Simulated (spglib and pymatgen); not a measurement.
AgPt$_{3}$: a form to analyse

Space group Pm-3m (No. 221); a = b = c = 4.007 Å, α = β = γ = 90.00°

```json
[
 {"atom": "Ag", "site": "1a", "symmetry": "m-3m", "x": "0.0000", "y": "0.0000", "z": "0.0000"},
 {"atom": "Pt", "site": "3c", "symmetry": "4/mm.m", "x": "0.0000", "y": "0.5000", "z": "0.5000"}
]
```

Task: Which reflections appear in the electron diffraction pattern down [101]?

Result: one of each Friedel pair, out to 1.00 1/Å (kinematic intensities, thin crystal, no double diffraction; above 0.5 % of the strongest):

| hkl | g (1/Å) | d (Å) | I (%) |
|---|---|---|---|
| 010 | 0.250 | 4.007 | 0.7 |
| 1 0 -1 | 0.353 | 2.833 | 0.5 |
| 1 1 -1 | 0.432 | 2.313 | 100 |
| 1 -1 -1 | 0.432 | 2.313 | 100 |
| 020 | 0.499 | 2.003 | 82 |
| 2 0 -2 | 0.706 | 1.417 | 44 |
| 1 3 -1 | 0.828 | 1.208 | 32 |
| 1 -3 -1 | 0.828 | 1.208 | 32 |
| 2 2 -2 | 0.865 | 1.157 | 29 |
| 2 -2 -2 | 0.865 | 1.157 | 29 |
| 040 | 0.998 | 1.002 | 21 |

Coordinates from mp-30353 of the Materials Project (computed, not measured). By spglib and pymatgen, symprec 0.01 Å.
